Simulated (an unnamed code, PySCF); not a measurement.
Gas-phase reaction (SMILES): C[Si](N)(N)N + Cl (HCl) → N[Si](N)(N)Cl + C (CH4); hydrogen chloride cleaves one Si-C bond, a model of a ligand-exchange step.

Each molecule is optimised on its own at B3LYP-D3(BJ)/def2-TZVP (unnamed code), one conformer each, not searched for the lowest. Correlated levels leave the core frozen unless marked. No spin-orbit coupling. No relativistic terms. Basis-set limits of correlation are two-point, X^-3; Hartree-Fock from the larger set. [CCSD(T)-MP2]/basis is that difference in the basis named. Thermal terms are rigid-rotor harmonic-oscillator values from B3LYP-D3(BJ) frequencies (unnamed code or PySCF) at 298.15 K and 1 atm. 1 Eh = 627.5095 kcal/mol.

```json
[
 {"species": "C[Si](N)(N)N", "E, RI-MP2/CBS(cc-pV(T+d)Z,cc-pV(Q+d)Z)+[CCSD(T)-MP2]/cc-pV(T+d)Z (unnamed code) (Eh)": "-496.77836", "E, wB97X-V/def2-TZVPD (unnamed code) (Eh)": "-497.38266", "H - E (Eh)": "0.12547", "G - E (Eh)": "0.08448"},
 {"species": "Cl (HCl)", "E, RI-MP2/CBS(cc-pV(T+d)Z,cc-pV(Q+d)Z)+[CCSD(T)-MP2]/cc-pV(T+d)Z (unnamed code) (Eh)": "-460.37804", "E, wB97X-V/def2-TZVPD (unnamed code) (Eh)": "-460.74931", "H - E (Eh)": "0.01000", "G - E (Eh)": "-0.01120"},
 {"species": "N[Si](N)(N)Cl", "E, RI-MP2/CBS(cc-pV(T+d)Z,cc-pV(Q+d)Z)+[CCSD(T)-MP2]/cc-pV(T+d)Z (unnamed code) (Eh)": "-916.73908", "E, wB97X-V/def2-TZVPD (unnamed code) (Eh)": "-917.66144", "H - E (Eh)": "0.08978", "G - E (Eh)": "0.04656"},
 {"species": "C (CH4)", "E, RI-MP2/CBS(cc-pV(T+d)Z,cc-pV(Q+d)Z)+[CCSD(T)-MP2]/cc-pV(T+d)Z (unnamed code) (Eh)": "-40.46125", "E, wB97X-V/def2-TZVPD (unnamed code) (Eh)": "-40.51531", "H - E (Eh)": "0.04840", "G - E (Eh)": "0.02728"}
]
```

Question: Work out ΔE and ΔH, ΔG, ΔS and the equilibrium constant at 298.15 K at the first level, then ΔH at the second.

Answer: 
1. ΔE = [(-916.73908) + (-40.46125)] - [(-496.77836) + (-460.37804)] = -0.04393 Eh = -27.6 kcal/mol at RI-MP2/CBS(cc-pV(T+d)Z,cc-pV(Q+d)Z)+[CCSD(T)-MP2]/cc-pV(T+d)Z.
2. The terms H - E add up to 0.00271 Eh, so ΔH = (-0.04393 + (0.00271))×627.5095 = -25.9 kcal/mol.
3. The terms G - E add up to 0.00056 Eh, so ΔG = -27.2 kcal/mol, and ΔS = (0.00271 - (0.00056))×627509.5/298.15 = 4.5 cal/(mol K).
4. log10 K = -ΔG/(RT ln 10) = 19.9, with RT ln 10 = 1.3642 kcal/mol.
5. At wB97X-V/def2-TZVPD the same steps give ΔE = -28.1 and ΔH = -26.4 kcal/mol, a shift of -0.5 from the first level.
6. These values are not checked against measurement here, since the tables used lack a sound gas-phase enthalpy of formation for at least one species.
